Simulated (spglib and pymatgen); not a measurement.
**CeGa$_{2}$Cu$_{3}$ in Cmmm**

Space group Cmmm (No. 65); a = 5.278 Å, b = 8.844 Å, c = 4.145 Å, α = 90.00°, β = 90.00°, γ = 90.00°

```json
[
 {"atom": "Ce", "site": "2b", "symmetry": "mmm", "x": "0.0000", "y": "0.5000", "z": "0.0000"},
 {"atom": "Ga", "site": "4f", "symmetry": "..2/m", "x": "0.2500", "y": "0.2500", "z": "0.5000"},
 {"atom": "Cu", "site": "4i", "symmetry": "m2m", "x": "0.0000", "y": "0.1601", "z": "0.0000"},
 {"atom": "Cu", "site": "2d", "symmetry": "mmm", "x": "0.5000", "y": "0.5000", "z": "0.5000"}
]
```

### Question
List all atoms of the conventional cell.

### Answer
12 atoms, in fractional coordinates:

```csv
atom,x,y,z
Ce,0.0000,0.5000,0.0000
Ce,0.5000,0.0000,0.0000
Ga,0.2500,0.2500,0.5000
Ga,0.2500,0.7500,0.5000
Ga,0.7500,0.2500,0.5000
Ga,0.7500,0.7500,0.5000
Cu,0.0000,0.1601,0.0000
Cu,0.0000,0.8399,0.0000
Cu,0.5000,0.3399,0.0000
Cu,0.5000,0.6601,0.0000
Cu,0.0000,0.0000,0.5000
Cu,0.5000,0.5000,0.5000
```

Structure: Materials Project mp-1226676, relaxed with DFT. (spglib and pymatgen; tolerance 0.01 Å.)
